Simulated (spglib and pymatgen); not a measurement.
ZnAg$_{2}$SnS$_{4}$: a form to analyse

This cell was written in a non-standard basis with a shifted origin.

```yaml
crystal:
  lattice:
    - [0.00000, 0.00000, 12.16638]
    - [2.78890, 2.78890, -6.08319]
    - [-2.78890, 2.78890, 6.08319]
  atoms:
    - { symbol: Ag, position: [0.10821, 0.92429, 0.35968] }
    - { symbol: Ag, position: [0.60821, 0.92429, 0.35968] }
    - { symbol: S, position: [0.72929, 0.93485, 0.85968] }
    - { symbol: S, position: [0.49769, 0.42429, 0.34912] }
    - { symbol: S, position: [0.98713, 0.42429, 0.37024] }
    - { symbol: S, position: [0.21873, 0.91373, 0.85968] }
    - { symbol: Sn, position: [0.35821, 0.42429, 0.85968] }
    - { symbol: Zn, position: [0.85821, 0.42429, 0.85968] }
```

Reduce this cell to its standard setting and name the space group.

Tetragonal, point group -42m, Pearson symbol tI16; the primitive cell holds 8 atoms. Sites, in one of the equivalent choices of origin:

Space group I-42m (No. 121); a = b = 5.578 Å, c = 12.166 Å, α = β = γ = 90.00°

```json
[
 {"atom": "Zn", "site": "2a", "symmetry": "-42m", "x": "0.0000", "y": "0.0000", "z": "0.0000"},
 {"atom": "Ag", "site": "4d", "symmetry": "-4..", "x": "0.0000", "y": "0.5000", "z": "0.2500"},
 {"atom": "Sn", "site": "2b", "symmetry": "-42m", "x": "0.0000", "y": "0.0000", "z": "0.5000"},
 {"atom": "S", "site": "8i", "symmetry": "..m", "x": "0.2447", "y": "0.2447", "z": "0.1158"}
]
```

Coordinates from mp-1079889 of the Materials Project (computed, not measured). (spglib and pymatgen; tolerance 0.01 Å.)
